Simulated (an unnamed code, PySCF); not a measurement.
System: C2H2, net charge 0, singlet state. SMILES: [C][CH2]
Geometry: optimised at B3LYP-D3(BJ)/def2-TZVP (unnamed code).
Unstable Hartree-Fock reference: [C][CH2].

Wanted: enthalpy of formation at 298 K (from the atomisation energy, B3LYP-D3(BJ)/def2-TZVP harmonic zero-point and thermal terms from PySCF, and the atoms' enthalpies of formation in the G2/97 table; no spin-orbit terms, and no core term in the frozen-core levels), in kJ/mol. Cores are frozen in the correlated levels unless marked. UHF or UKS for open shells. No spin-orbit coupling. Non-relativistic. The coupled-cluster limit lacks core correlation, which all-electron functionals hold. Basis-set limits of correlation are two-point, X^-3; Hartree-Fock from the larger set. [CCSD(T)-MP2]/basis is that difference in the basis named.

```csv
level,program,enthalpy of formation at 298 K (kJ/mol),minus last row
HF/6-31G,unnamed code,911.9,493.1
HF/aug-cc-pVQZ,unnamed code,833.9,415.1
HF-D3(BJ)/def2-TZVPD,PySCF + dftd3,793.1,374.3
PBE-D4/def2-TZVPD,unnamed code + dftd4,369.1,-49.7
revPBE-D4/def2-TZVPD,unnamed code + dftd4,408.0,-10.8
PBE0/def2-SVP,unnamed code,406.8,-12.0
r2SCANh/def2-TZVPD,unnamed code,434.9,16.1
HSE06/def2-TZVPD,unnamed code,410.6,-8.2
CAM-B3LYP-D3(BJ)/def2-TZVPD,unnamed code + dftd3,410.0,-8.8
wB97X/def2-TZVPD,unnamed code,419.8,1.0
MP2/def2-SVP,unnamed code,484.6,65.8
"MP2/CBS(def2-TZVPPD,def2-QZVPPD)",unnamed code,408.0,-10.8
"RI-MP2/CBS(aug-cc-pVTZ,aug-cc-pVQZ)",unnamed code,406.7,-12.1
SCS-MP2/cc-pVQZ,unnamed code,420.6,1.8
CCSD/aug-cc-pVDZ,unnamed code,551.4,132.6
CCSD(T)/aug-cc-pVTZ,unnamed code,450.9,32.1
"RI-MP2/CBS(def2-TZVPP,def2-QZVPP)+[CCSD(T)-MP2]/def2-SVP",unnamed code,408.9,-9.9
"RI-MP2/CBS(cc-pVTZ,cc-pVQZ)+[CCSD(T)-MP2]/cc-pVTZ",unnamed code,417.5,-1.3
"RI-MP2/CBS(def2-TZVPP,def2-QZVPP)+[CCSD(T)-MP2]/def2-TZVPP",unnamed code,417.9,-0.9
"RI-MP2/CBS(aug-cc-pVTZ,aug-cc-pVQZ)+[CCSD(T)-MP2]/aug-cc-pVQZ",unnamed code,418.2,-0.6
"CCSD(T)/CBS(aug-cc-pVTZ,aug-cc-pVQZ)",unnamed code,418.8,0.0
```
